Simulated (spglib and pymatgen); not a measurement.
A powder of LiZr2(AsO4)3 is trigonal.

Simulated powder pattern, Cu Kα, λ = 1.54184 Å (kinematic, ideal powder, no thermal factors, no anomalous dispersion; the 18 strongest lines at most, above 1 %, up to 2θ = 90°):

| 2θ (°) | I/Imax (%) |
|---|---|
| 13.47 | 16 |
| 19.02 | 13 |
| 19.17 | 30 |
| 22.41 | 100 |
| 27.13 | 29 |
| 29.50 | 14 |
| 30.50 | 33 |
| 33.25 | 32 |
| 33.34 | 19 |
| 40.81 | 12 |
| 43.64 | 9.5 |
| 45.74 | 12 |
| 51.89 | 10 |
| 52.08 | 9.5 |
| 53.34 | 7.3 |
| 57.71 | 7.9 |
| 66.49 | 6.5 |
| 84.60 | 6.4 |

Task: What lattice and cell parameters give these lines?

Result: Centring R, a = b = 9.3344 Å, c = 22.5954 Å, α = β = 90.00°, γ = 120.00°. Lines: 13.47° (0 1 -1 2), 19.02° (1 1 -2 0), 19.17° (1 0 -1 4), 22.41° (1 1 -2 3), 27.13° (0 2 -2 4), 29.50° (2 1 -3 1), 30.50° (1 1 -2 6), 33.25° (3 0 -3 0), 33.34° (2 1 -3 4), 40.81° (1 1 -2 9), 43.64° (1 2 -3 8), 45.74° (2 2 -4 6), 51.89° (3 2 -5 4), 52.08° (3 1 -4 8), 53.34° (1 4 -5 3)+(4 1 -5 3), 57.71° (4 1 -5 6)+(1 4 -5 6), 66.49° (5 1 -6 4), 84.60° (4 3 -7 10)+(1 4 -5 15). The structure behind the pattern has space group R-3c, hexagonal axes (No. 167); the lines alone need not fix it.

Structure: Materials Project mp-1195770, relaxed with DFT. Worked out with spglib and pymatgen to 0.01 Å.
